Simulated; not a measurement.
Input:

Input for the program:
```yaml
crystal:
  periodic: [false, false, false]
  atoms:
    - {symbol: Hf, position_ang: [0.65841361, -0.29782935, 0.12967894]}
    - {symbol: O, position_ang: [1.50496649, -0.03188713, -1.37510337]}
    - {symbol: Br, position_ang: [-1.69844319, 0.61996601, 0.04754123]}
basis:
  gaussian:
    orbitals: def2-TZVPD
hamiltonian:
  xc: {name: CAM-B3LYP}
total_charge: 1
```

### Question
Predict the final energy.

### Answer
-2697.27221 Eh (CAM-B3LYP/def2-TZVPD). The basis has 140 functions.

This state (charge 1, singlet) is run at the relaxed geometry of the species with charge 0 and multiplicity 2.
